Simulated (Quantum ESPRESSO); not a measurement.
**Collinear magnetic orders of Cr3PtN with Quantum ESPRESSO**

A self-consistent run ends on one state, which hangs on the start. Several orders of Cr3PtN are started in Quantum ESPRESSO and their energies compared.

Program: Quantum ESPRESSO 7.5. Level of theory: PBE; plane waves with GBRV 1.5 PBE potentials, no spin-orbit coupling. Results are calculated unless marked as measured.

**1. The starting structure**

It takes space group Pm-3m (No. 221, cubic). The conventional cell has a = 3.913 Å, b = 3.913 Å, c = 3.913 Å, α = 90.00°, β = 90.00°, γ = 90.00°. Cr has 2 N at 1.96 Å nearest. Nearest to Pt lie 12 Cr at 2.77 Å. Nearest to N lie 6 Cr at 1.96 Å. Farther neighbours and most contacts between anions are not listed.

The cell comes from Materials Project 2023-11-01, a database of computed structures, and need not be the stable phase.

**2. Run 1, typed as ferro +++**

The signs are those of the starting moments on the seeded atoms, the atoms that are given a moment.

Contents of pw.in:

```
&CONTROL
  calculation = 'scf'
  prefix = 'pwscf'
  outdir = './tmp'
  pseudo_dir = './pseudo'
  disk_io = 'nowf'
  tprnfor = .true.
  tstress = .true.
/
&SYSTEM
  ibrav = 0
  nat = 5
  ntyp = 3
  ecutwfc = 40
  ecutrho = 280
  nbnd = 45
  occupations = 'smearing'
  smearing = 'fd'
  degauss = 0.00999582
  nspin = 2
  starting_magnetization(1) = 0.1786
  starting_magnetization(2) = 0
  starting_magnetization(3) = 0
/
&ELECTRONS
  conv_thr = 1d-08
  electron_maxstep = 150
  mixing_beta = 0.3
/
ATOMIC_SPECIES
Cr     51.9961 cr_pbe_v1.5.uspp.F.UPF
Pt    195.0840 pt_pbe_v1.4.uspp.F.UPF
N      14.0070 n_pbe_v1.2.uspp.F.UPF
CELL_PARAMETERS bohr
   7.3952219458    0.0000000000    0.0000000000
   0.0000000000    7.3952219458    0.0000000000
   0.0000000000    0.0000000000    7.3952219458
ATOMIC_POSITIONS crystal
Cr      0.5000000000    0.0000000000    0.5000000000
Cr      0.0000000000    0.5000000000    0.5000000000
Cr      0.5000000000    0.5000000000    0.0000000000
Pt      0.0000000000    0.0000000000    0.0000000000
N       0.5000000000    0.5000000000    0.5000000000
K_POINTS automatic
8 8 8 0 0 0
```

The run is started by

```bash
OMP_NUM_THREADS=1 mpirun -n 2 pw.x -nk 2 -in pw.in > pw.out
```

Output:

```text
Program PWSCF v.7.5 starts

     Message from routine setup:
     using ibrav=0 with symmetry is DISCOURAGED, use correct ibrav instead

     K-points division:     npool     =       2
     Subspace diagonalization in iterative solution of the eigenvalue problem:

     G-vector sticks info
     --------------------
     sticks:   dense  smooth     PW     G-vecs:    dense   smooth      PW
     Sum        1209     697    221                31919    13805    2469

     Using Slab Decomposition

     bravais-lattice index     =            0
     lattice parameter (alat)  =       7.3952  a.u.
     unit-cell volume          =     404.4396 (a.u.)^3
     number of atoms/cell      =            5
     number of atomic types    =            3
     number of electrons       =        63.00
     number of Kohn-Sham states=           45
     kinetic-energy cutoff     =      40.0000  Ry
     charge density cutoff     =     280.0000  Ry
     scf convergence threshold =      1.0E-08
     mixing beta               =       0.3000
     number of iterations used =            8  plain     mixing
     Exchange-correlation= SLA  PW   PBE  PBE
                           (   1   4   3   4   0   0   0)

     celldm(1)=   7.395222  celldm(2)=   0.000000  celldm(3)=   0.000000
     celldm(4)=   0.000000  celldm(5)=   0.000000  celldm(6)=   0.000000

     crystal axes: (cart. coord. in units of alat)
               a(1) = (   1.000000   0.000000   0.000000 )
               a(2) = (   0.000000   1.000000   0.000000 )
               a(3) = (   0.000000   0.000000   1.000000 )

     reciprocal axes: (cart. coord. in units 2 pi/alat)
               b(1) = (  1.000000  0.000000  0.000000 )
               b(2) = (  0.000000  1.000000  0.000000 )
               b(3) = (  0.000000  0.000000  1.000000 )

     PseudoPot. # 1 for Cr read from file:
     cr_pbe_v1.5.uspp.F.UPF
     Pseudo is Ultrasoft + core correction, Zval = 14.0
     Generated by new atomic code, or converted to UPF format
     Using radial grid of  857 points,  6 beta functions with:
                l(1) =   0
                l(2) =   0
                l(3) =   1
                l(4) =   1
                l(5) =   2
                l(6) =   2
     Q(r) pseudized with  8 coefficients,  rinner =    0.950   0.950   0.950
                                                       0.950   0.950

     PseudoPot. # 2 for Pt read from file:
     pt_pbe_v1.4.uspp.F.UPF
     Pseudo is Ultrasoft + core correction, Zval = 16.0
     Generated by new atomic code, or converted to UPF format
     Using radial grid of  985 points,  6 beta functions with:
                l(1) =   0
                l(2) =   0
                l(3) =   1
                l(4) =   1
                l(5) =   2
                l(6) =   2
     Q(r) pseudized with  8 coefficients,  rinner =    1.300   1.300   1.300
                                                       1.300   1.300

     PseudoPot. # 3 for N  read from file:
     n_pbe_v1.2.uspp.F.UPF
     Pseudo is Ultrasoft + core correction, Zval =  5.0
     Generated by new atomic code, or converted to UPF format
     Using radial grid of  729 points,  4 beta functions with:
                l(1) =   0
                l(2) =   0
                l(3) =   1
                l(4) =   1
     Q(r) pseudized with  8 coefficients,  rinner =    0.900   0.900   0.900

     atomic species   valence    mass     pseudopotential
     Cr               14.00    51.99610     Cr( 1.00)
     Pt               16.00   195.08400     Pt( 1.00)
     N                 5.00    14.00700     N ( 1.00)

     Starting magnetic structure
     atomic species   magnetization
     Cr              0.179
     Pt              0.000
     N               0.000

     48 Sym. Ops., with inversion, found

   Cartesian axes

     site n.     atom                  positions (alat units)
         1        Cr     tau(   1) = (   0.5000000   0.0000000   0.5000000  )
         2        Cr     tau(   2) = (   0.0000000   0.5000000   0.5000000  )
         3        Cr     tau(   3) = (   0.5000000   0.5000000   0.0000000  )
         4        Pt     tau(   4) = (   0.0000000   0.0000000   0.0000000  )
         5        N      tau(   5) = (   0.5000000   0.5000000   0.5000000  )

     number of k points=    35  Fermi-Dirac smearing, width (Ry)=  0.0100
                       cart. coord. in units 2pi/alat
        k(    1) = (   0.0000000   0.0000000   0.0000000), wk =   0.0019531
        k(    2) = (   0.0000000   0.0000000   0.1250000), wk =   0.0117188
        k(    3) = (   0.0000000   0.0000000   0.2500000), wk =   0.0117188
        k(    4) = (   0.0000000   0.0000000   0.3750000), wk =   0.0117188
        k(    5) = (   0.0000000   0.0000000  -0.5000000), wk =   0.0058594
        [... 30 further k-points ...]

     Dense  grid:    31919 G-vectors     FFT dimensions: (  40,  40,  40)

     Smooth grid:    13805 G-vectors     FFT dimensions: (  30,  30,  30)

     Check: negative core charge=   -0.000007
     Generating pointlists ...
     new r_m :   0.2063 (alat units)  1.5253 (a.u.) for type    1
     new r_m :   0.2917 (alat units)  2.1570 (a.u.) for type    2
     new r_m :   0.2063 (alat units)  1.5253 (a.u.) for type    3

     Initial potential from superposition of free atoms

     starting charge      59.4999, renormalised to      63.0000

     negative rho (up, down):  9.729E-02 9.629E-02
     Starting wfcs are   46 randomized atomic wfcs

     Self-consistent Calculation

     iteration #  1     ecut=    40.00 Ry     beta= 0.30
     Davidson diagonalization with overlap
     ethr =  1.00E-02,  avg # of iterations =  4.0

     negative rho (up, down):  8.880E-02 8.925E-02

     total energy              =    -755.08753264 Ry
     estimated scf accuracy    <      10.44295681 Ry

     total magnetization       =     2.91 Bohr mag/cell
     absolute magnetization    =     3.78 Bohr mag/cell

     iteration #  2     ecut=    40.00 Ry     beta= 0.30
     Davidson diagonalization with overlap
     ethr =  1.00E-02,  avg # of iterations =  2.2

     negative rho (up, down):  8.935E-02 9.014E-02

     total energy              =    -756.91081390 Ry
     estimated scf accuracy    <       4.04143920 Ry

     total magnetization       =     3.82 Bohr mag/cell
     absolute magnetization    =     4.02 Bohr mag/cell

     iteration #  3     ecut=    40.00 Ry     beta= 0.30
     Davidson diagonalization with overlap
     ethr =  6.41E-03,  avg # of iterations =  2.0

     negative rho (up, down):  8.732E-02 8.886E-02

     total energy              =    -757.39849480 Ry
     estimated scf accuracy    <       0.11661632 Ry

     total magnetization       =     4.50 Bohr mag/cell
     absolute magnetization    =     4.77 Bohr mag/cell

     [... further iterations left out ...]

     iteration # 18     ecut=    40.00 Ry     beta= 0.30
     Davidson diagonalization with overlap
     ethr =  8.81E-09,  avg # of iterations =  3.4

     negative rho (up, down):  8.524E-02 8.577E-02

     total energy              =    -757.44316454 Ry
     estimated scf accuracy    <       0.00000100 Ry

     total magnetization       =     0.99 Bohr mag/cell
     absolute magnetization    =     1.03 Bohr mag/cell

     iteration # 19     ecut=    40.00 Ry     beta= 0.30
     Davidson diagonalization with overlap
     ethr =  1.59E-09,  avg # of iterations =  3.0

     negative rho (up, down):  8.524E-02 8.577E-02

     total energy              =    -757.44317283 Ry
     estimated scf accuracy    <       0.00000025 Ry

     total magnetization       =     1.02 Bohr mag/cell
     absolute magnetization    =     1.07 Bohr mag/cell

     iteration # 20     ecut=    40.00 Ry     beta= 0.30
     Davidson diagonalization with overlap
     ethr =  3.96E-10,  avg # of iterations =  3.2

     negative rho (up, down):  8.523E-02 8.577E-02

     total energy              =    -757.44317408 Ry
     estimated scf accuracy    <       0.00000001 Ry

     total magnetization       =     1.04 Bohr mag/cell
     absolute magnetization    =     1.09 Bohr mag/cell

     iteration # 21     ecut=    40.00 Ry     beta= 0.30
     Davidson diagonalization with overlap
     ethr =  2.31E-11,  avg # of iterations =  4.4

     negative rho (up, down):  8.523E-02 8.577E-02

     Magnetic moment per site  (integrated on atomic sphere of radius R)
     atom   1 (R=0.206)  charge= 10.8564  magn=  0.2839
     atom   2 (R=0.206)  charge= 10.8564  magn=  0.2839
     atom   3 (R=0.206)  charge= 10.8564  magn=  0.2839
     atom   4 (R=0.292)  charge= 14.0306  magn=  0.0335
     atom   5 (R=0.206)  charge=  4.3542  magn= -0.0131

     End of self-consistent calculation

     [... lines left out ...]
     the Fermi energy is    18.0937 ev

!    total energy              =    -757.44317524 Ry
     estimated scf accuracy    <          6.7E-09 Ry
     smearing contrib. (-TS)   =      -0.03117909 Ry
     internal energy E=F+TS    =    -757.41199616 Ry

     The total energy is F=E-TS. E is the sum of the following terms:
     one-electron contribution =    -222.99590359 Ry
     hartree contribution      =     149.72299306 Ry
     xc contribution           =    -129.43401761 Ry
     ewald contribution        =    -554.70506802 Ry

     total magnetization       =     1.05 Bohr mag/cell
     absolute magnetization    =     1.10 Bohr mag/cell

     convergence has been achieved in  21 iterations

     negative rho (up, down):  8.523E-02 8.577E-02

     Forces acting on atoms (cartesian axes, Ry/au):

     atom    1 type  1   force =     0.00000000    0.00000000    0.00000000
     atom    2 type  1   force =     0.00000000    0.00000000    0.00000000
     atom    3 type  1   force =     0.00000000    0.00000000    0.00000000
     atom    4 type  2   force =     0.00000000    0.00000000    0.00000000
     atom    5 type  3   force =     0.00000000    0.00000000    0.00000000

     Total force =     0.000000     Total SCF correction =     0.000000

     Computing stress (Cartesian axis) and pressure

     negative rho (up, down):  8.523E-02 8.577E-02
          total   stress  (Ry/bohr**3)                   (kbar)     P=     -143.62
  -0.00097634   0.00000000   0.00000000         -143.62        0.00        0.00
   0.00000000  -0.00097634   0.00000000            0.00     -143.62        0.00
   0.00000000   0.00000000  -0.00097634            0.00        0.00     -143.62

=------------------------------------------------------------------------------=
   JOB DONE.
=------------------------------------------------------------------------------=
```

Elapsed: 57 s, on 2 MPI ranks of Intel Xeon 6975P-C (Granite Rapids), shared host; peak memory 0.27 GiB.

Spin moment in the atom's sphere by atom:

```
atom  spin moment in the atom's sphere (μB)
 Cr1                                  0.284
 Cr2                                  0.284
 Cr3                                  0.284
 Pt4                                  0.034
  N5                                 -0.013
```

Read from the output:

| Item | Value |
| --- | --- |
| smearing term TS | 0.4242 eV |
| pressure | -14.36 GPa |
| magnetization | 1.054 μB |
| absolute magnetization | 1.102 μB |
| final state | ferromagnetic |

Spin density in the ac plane at fractional y = 0.500, with atoms of Cr and N within 0.2 Å of it.

Ten even steps from '_' (-0.02 e/Å³) to '@' (0.44 e/Å³), each cell a mean:
```
________..--******::..______
__________..::--::..________
______________..____________
....______________________..
--::..__________________..::
@@==..__________________::**
%%++::________________..--**
@@++..__________________::**
++--..__________________..--
....______________________..
____________________________
__________....::....________
________..--++++==::..______
________..++@@%%@@--..______
```
Columns run along a (3.9 Å), rows up along c (3.9 Å). Atoms in or near the plane, at fractional coordinates: Cr at (0.00, 0.50), Cr at (0.50, 0.00), N at (0.50, 0.50).

Valence density in the ac plane at fractional y = 0.500, with atoms of Cr and N within 0.2 Å of it. It is the smooth field of the valence electrons, not physical close to the nuclei.

Ten even steps from '0' (0 e/Å³) to '9' (13 e/Å³), each cell a mean:
```
00000499820000
00000135300000
00000000000000
00000000000000
31000011000002
97100122100038
49200122210059
98200122210039
53000011100014
00000000000000
00000000000000
00000022100000
00000389710000
00000594930000
```
Columns run along a (3.9 Å), rows up along c (3.9 Å). Atoms in or near the plane, at fractional coordinates: Cr at (0.00, 0.50), Cr at (0.50, 0.00), N at (0.50, 0.50).

[end of part 1 of 2]

[Logs and program files are shortened in this print: banners, set-up blocks, solver, clock and traceback lines can be left out without a mark of their own.]

[Logs are printed without paths, hosts, clocks, repeated set-up lines and the standing remarks that a program may print on its own settings, such as how far it seeks lower states.]

[Hosts, paths, dates, database ids (printed as entryN), source tags and the programs' standing remarks are cut or masked in the printed files.]

[Where a cell is said to come from a database of computed structures, the database is the Materials Project.]
